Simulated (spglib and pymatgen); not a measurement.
Consider the following.

```
CELL_PARAMETERS angstrom
     -1.93201     1.93201     6.23660
      1.93201    -1.93201     6.23660
      1.93201     1.93201    -6.23660
ATOMIC_POSITIONS crystal
  Sr 0.36013 0.36013 0.00000
  La 0.63945 0.63945 0.00000
  Ni 0.99677 0.99677 0.00000
  O  0.16322 0.16322 0.00000
  O  0.82871 0.82871 0.00000
  O  0.50586 0.00586 0.50000
  O  0.00586 0.50586 0.50000
```

### Question
Reduce this cell to its standard setting and name the space group.

### Answer
Tetragonal, point group 4mm, Pearson symbol tI14; the primitive cell holds 7 atoms. Sites, in one of the equivalent choices of origin:

Space group I4mm (No. 107); a = 3.864 Å, b = 3.864 Å, c = 12.473 Å, α = 90.00°, β = 90.00°, γ = 90.00°

| atom | site | symmetry | x | y | z |
|---|---|---|---|---|---|
| Sr | 2a | 4mm | 0.0000 | 0.0000 | 0.3601 |
| La | 2a | 4mm | 0.0000 | 0.0000 | 0.6394 |
| Ni | 2a | 4mm | 0.0000 | 0.0000 | 0.9968 |
| O | 2a | 4mm | 0.0000 | 0.0000 | 0.1632 |
| O | 2a | 4mm | 0.0000 | 0.0000 | 0.8287 |
| O | 4b | 2mm. | 0.0000 | 0.5000 | 0.0059 |

The structure is the DFT-relaxed one (GGA, GGA+U or r2SCAN) of Materials Project entry mp-1218155. Analysis: spglib and pymatgen, 0.01 Å.
